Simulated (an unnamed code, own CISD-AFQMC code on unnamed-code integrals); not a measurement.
H2OSi, SMILES `O=[SiH2]` (excited triplet) (charge 0, multiplicity 3). This triplet is an excited state, 2.76 eV above the relaxed singlet at the level composite: frozen-core CCSD(T) with HF/cc-pVQZ and the correlation energy extrapolated as X^-3 from cc-pVTZ and cc-pVQZ, plus phaseless AFQMC minus CCSD(T) in cc-pVTZ // B3LYP-D3(BJ)/def2-TZVP (unnamed code).

Cartesian coordinates (Å):
SMILES: O=[SiH2]
```xyz
4

O      1.3801    -0.5172    -0.1263
Si    -0.0789     0.0237     0.4505
H     -1.0824    -0.9019    -0.1774
H     -0.2188     1.3954    -0.1467
```
Charge 0, spin multiplicity 3.

Frozen-core correlation energies in cc-pVTZ at a geometry from B3LYP-D3(BJ)/def2-TZVP, on an HF energy of -364.94092 Ha (<S^2> = 2.02). Wave-function levels are from the unnamed code, the walk from an own CISD-AFQMC code on the unnamed code integrals (time step 0.005/Ha, trial state from CCSD amplitudes, largest double 0.03).

```json
[
 {"level": "MP2", "correlation energy (mHa)": "-289.5"},
 {"level": "CCSD", "correlation energy (mHa)": "-321.2"},
 {"level": "CCSD(T)", "correlation energy (mHa)": "-331.7"}
]
```

Q: What correlation energy does phaseless AFQMC give, and where does it lie among these levels?

A: -332.6 ± 0.2 mHa (one standard error). AFQMC minus each level: MP2 -43.1 mHa, CCSD -11.5 mHa, CCSD(T) -1.0 mHa.
